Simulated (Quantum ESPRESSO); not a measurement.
```yaml
crystal:
  lattice:
    - [0.00000, 5.44878, 5.44878]
    - [5.44878, 0.00000, 5.44878]
    - [5.44878, 5.44878, 0.00000]
  atoms:
    - { symbol: K, position: [0.75000, 0.75000, 0.75000] }
    - { symbol: K, position: [0.25000, 0.25000, 0.25000] }
    - { symbol: Na, position: [0.50000, 0.50000, 0.50000] }
    - { symbol: Bi, position: [0.00000, 0.00000, 0.00000] }
    - { symbol: Cl, position: [0.75151, 0.24849, 0.24849] }
    - { symbol: Cl, position: [0.24849, 0.75151, 0.75151] }
    - { symbol: Cl, position: [0.24849, 0.75151, 0.24849] }
    - { symbol: Cl, position: [0.75151, 0.24849, 0.75151] }
    - { symbol: Cl, position: [0.24849, 0.24849, 0.75151] }
    - { symbol: Cl, position: [0.75151, 0.75151, 0.24849] }
```
The cell comes from the Materials Project (a computed structure). It is K2NaBiCl6 in Fm-3m; whether this form has been observed was not checked. Stability against distortions was not tested.

A lattice sum over point charges, one formal value an element (K +1, Na +1, Bi +3, Cl -1), with no Sternheimer factor, costs far less than a self-consistent run. Taken along the main axis of each site's self-consistent tensor, it gives:

| site | V along that axis, point charges (a.u.) |
|---|---|
| Cl (atoms 5, 6, 7, 8, 9, 10) | 0.040 |

Problem. How do the values of PBE PAW (JTH datasets; density from pw.x of a modified build of Quantum ESPRESSO, gradients reconstructed from it by a script) compare?

Solution. 
```tsv
site	Vzz, PAW (a.u.)	PAW over point charges
Cl	0.925	23
```
  Cores are frozen. Against all-electron runs on small test molecules, this scheme's |Vzz| missed by −3 to −9 % on Cl.
